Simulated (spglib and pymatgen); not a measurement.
Ni: one structure

A powder of Ni is hexagonal.

Simulated powder pattern, Fe Kα, λ = 1.93735 Å (kinematic, ideal powder, no thermal factors, no anomalous dispersion; the 18 strongest lines at most, above 1 %, up to 2θ = 90°):

| 2θ (°) | I/Imax (%) |
|---|---|
| 54.38 | 25 |
| 56.81 | 29 |
| 62.01 | 100 |
| 82.53 | 15 |

Assign Miller indices and find the cell.

Centring P, a = 2.4480 Å, b = 2.4480 Å, c = 4.0728 Å, α = 90.00°, β = 90.00°, γ = 120.00°. Lines: 54.38° (1 0 -1 0), 56.81° (0002), 62.01° (1 0 -1 1), 82.53° (1 0 -1 2). The structure behind the pattern has space group P6₃/mmc (No. 194); the lines alone need not fix it.

Coordinates from mp-10257 of the Materials Project (computed, not measured). Worked out with spglib and pymatgen to 0.01 Å.
